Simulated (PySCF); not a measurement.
Gas-phase reaction: S₈ → 4 S₂

Method: PySCF energies plus ideal-gas RRHO corrections (1 bar). The comparison is the NASA 1993 polynomial table, which mixes measured and estimated data. † marks an energy on the PBE0/def2-TZVP geometry and frequencies; other levels use their own. 6-31G* has spherical d functions here. Open shells (unrestricted): S₂ (multiplicity 3); the rest are closed-shell singlets. B3LYP is the form with VWN-RPA correlation. The table's entry may be an old estimate for S₈, S₂ (not checked at source).

```csv
level,"ΔH°(298 K), kJ"
table,413.2
B3LYP/6-31G*,(withheld)
B3LYP/def2-TZVP†,301.9
BLYP/def2-TZVP†,291.2
HF/def2-TZVP†,48.9
PBE/def2-TZVP†,(withheld)
LDA/def2-TZVP†,(withheld)
```

### Question
Some entries are withheld; supply them.

### Answer

- B3LYP/6-31G*, ΔH°(298 K), kJ: 251.3
- PBE/def2-TZVP†, ΔH°(298 K), kJ: 412.5
- LDA/def2-TZVP†, ΔH°(298 K), kJ: 606.1
